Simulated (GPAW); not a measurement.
Band structure of TiZn3 (P1, 4 atoms in the cell).

```
CELL_PARAMETERS angstrom
      3.88083     0.00000     0.00000
      0.00000     3.88083     0.00000
      0.00000     0.00000     3.88083
ATOMIC_POSITIONS crystal
  Ti 0.99541 0.00971 0.00099
  Zn 0.00248 0.49822 0.49547
  Zn 0.51331 0.00467 0.50072
  Zn 0.48880 0.48740 0.00281
```

Method of the run: PBEsol, GPAW PAW datasets PBEsol (made by gpaw-setup) (plane waves; GPAW).

Settings: mode = pw; ecut = 850 eV; xc = PBEsol; kpts = 5 5 5; mesh shift (steps) = 0 0 0; occupations.name = fermi-dirac; occupations.width = 0.136 eV; nbands = -12; symmetry.symmorphic = false; symmetry.tolerance = 0.0005; maxiter = 100; bandpath_npoints = 40.

The starting cell comes from a database of computed structures (which also holds hypothetical and non-ambient phases and stackings), without a prior relaxation at this level. Its atoms were displaced at random from the sites of space group no. 221. Spin polarisation is off.

Levels in eV from the Fermi level, bands 21 to 28:
| point | 21 | 22 | 23 | 24 | 25 | 26 | 27 | 28 |
|---|---|---|---|---|---|---|---|---|
| Γ | -0.78 | -0.78 | 0.18 | 0.20 | 0.22 | 1.55 | 1.55 | 1.56 |
| X | -6.16 | -0.46 | -0.45 | -0.44 | 1.53 | 1.64 | 3.66 | 4.21 |
| M | -3.64 | -3.61 | -3.16 | 0.20 | 0.21 | 1.70 | 2.15 | 2.35 |
| R | -2.45 | -2.43 | -2.34 | -1.50 | -1.49 | -1.48 | 1.91 | 1.91 |

Bands cross the Fermi level along this path, so the cell is metallic at this level.
